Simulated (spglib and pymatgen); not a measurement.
The cell below is in an arbitrary setting: basis, origin, orientation and order of atoms are not standard.

```
IrRh3
1.0
   -3.76784     0.50693     0.29944
   -0.54933    -3.72474    -0.60647
   -3.34349    -0.77973     7.81730
Ir Rh
2 6
Cartesian
 -2.30053  -2.65641   4.16516
 -0.35412  -0.40418   0.55974
 -4.29053  -2.08128   2.43541
 -3.90978  -0.54058   4.61811
 -4.07836  -2.72461   6.19434
 -5.68761  -0.60878   6.64730
 -2.13195  -0.47238   2.58893
 -2.51270  -2.01308   0.40623
```

Task: Determine the space group and list the independent atoms.

Result: Tetragonal, point group 4/mmm, Pearson symbol tI8; the primitive cell holds 4 atoms. Sites, in one of the equivalent choices of origin:

Space group I4/mmm (No. 139); a = b = 3.814 Å, c = 7.639 Å, α = β = γ = 90.00°

```
atom  site  symmetry       x       y       z
----  ----  --------  ------  ------  ------
Ir      2a     4/mmm  0.0000  0.0000  0.0000
Rh      4d      -4m2  0.0000  0.5000  0.2500
Rh      2b     4/mmm  0.0000  0.0000  0.5000
```

Coordinates from mp-1184794 of the Materials Project (computed, not measured). Analysis: spglib and pymatgen, 0.01 Å.
